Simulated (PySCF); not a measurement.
Gas-phase reaction: BO + F + 2 HO₂ = BF(OH)₂ + O₃

Method: PySCF energies plus ideal-gas RRHO corrections (1 bar). † marks an energy on the PBE0/def2-TZVP geometry and frequencies; other levels use their own. MP2 and CCSD(T) freeze the core. Open shells (unrestricted): BO (multiplicity 2), F (multiplicity 2, electronic degeneracy 6), HO₂ (multiplicity 2); the rest are closed-shell singlets. Spin-orbit splitting is ignored; it lowers the true energy and changes the entropy of F. BF(OH)₂: computed as isolated molecules; such fragments, hydroxides, amides, oligomers or adducts are transient or little studied in the gas. MP2 isn't extrapolated to the basis-set limit; its ΔH°(298 K) is -1075.0 kJ in def2-SVP and -1113.7 kJ in def2-TZVPP. CCSD(T) isn't extrapolated to the basis-set limit; its ΔH°(298 K) is -959.0 kJ in def2-SVP and -989.4 kJ in def2-TZVPP. The harmonic model lacks anharmonicity and excited electronic states, which grow with temperature; levels with a mode under 35 cm⁻¹ are left out. Strong static correlation: O₃. Internal rotation in BF(OH)₂ is treated as a harmonic vibration of one conformer, which makes the entropy rough. Warning, large T1 diagnostic: O₃ (CCSD(T)/def2-TZVPP†).

```
level                ΔE electronic, kJ  ΔH°(298 K), kJ  ΔS°(298 K), J/K  ΔG°(1600 K), kJ
-------------------  -----------------  --------------  ---------------  ---------------
CCSD(T)/def2-TZVPP†              -1008            -989             -308             -499
M06-2X/def2-TZVP†                 -984            -965             -308             -475
MP2/def2-SVP†                    -1094           -1075             -308             -585
PBE/def2-SVP                     -1064           -1045             -307             -557
PBE/def2-TZVP†                   -1035           -1016             -308             -526
LDA/def2-TZVP†                   -1217           -1198             -308             -708
ωB97M-V/def2-TZVP†                -996            -977             -308             -486
```
ΔH° is lowest at LDA/def2-TZVP† and highest at M06-2X/def2-TZVP†. No reference value is set beside these.
